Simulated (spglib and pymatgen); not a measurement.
An unreduced description of a crystal follows.

```xyz
22
Lattice="13.8828 3.4044 -3.7188 -8.1076 -3.9222 8.8056 8.4800 -1.8308 -2.0165" Properties=species:S:1:pos:R:3 pbc="T T T"
Dy     6.7588     0.5183     1.8584
Dy     2.0426    -1.0851     3.1508
Dy    -0.3511    -2.2431     5.7506
Dy    10.3701    -0.5600    -1.6459
Dy     4.6561    -3.3242     4.5599
Dy    19.5367     1.2410    -4.0722
Ga    17.3877    -0.0358    -2.1152
Ga     9.0939    -1.0814     3.2959
Ga    13.3339    -1.9969     2.2876
Ga    13.1478     0.8797    -1.1069
Ni    -2.4691    -3.8870     6.3913
Ni    -2.5913    -1.9987     4.1630
Ni     4.7536     0.4221    -0.0308
Ni    15.0040     0.3537    -2.6580
Ni     7.6591    -2.0671     1.5357
Ni     9.4975    -0.3629     0.9615
Ni     6.7742    -1.6803     3.9192
Ni     2.9152    -1.2822     0.5434
Ni    12.2808    -0.9638     0.2997
Ni     0.1319    -0.6813     1.2053
Ni     7.5369    -0.1789    -0.6926
Ni     4.8758    -1.4662     2.1976
```

Question: Reduce this cell to its standard setting and name the space group.

Answer: Cubic, point group m-3m, Pearson symbol cI44; the primitive cell holds 22 atoms. Sites, in one of the equivalent choices of origin:

Space group Im-3m (No. 229); a = 8.9066 Å, b = 8.9066 Å, c = 8.9066 Å, α = 90.00°, β = 90.00°, γ = 90.00°

```csv
atom,site,symmetry,x,y,z
Dy,12e,4m.m,0.0000,0.0000,0.2952
Ga,8c,.-3m,0.2500,0.2500,0.2500
Ni,24h,m.m2,0.0000,0.3359,0.3359
```

Structure: Materials Project mp-1191661, relaxed with DFT. (spglib and pymatgen; tolerance 0.01 Å.)
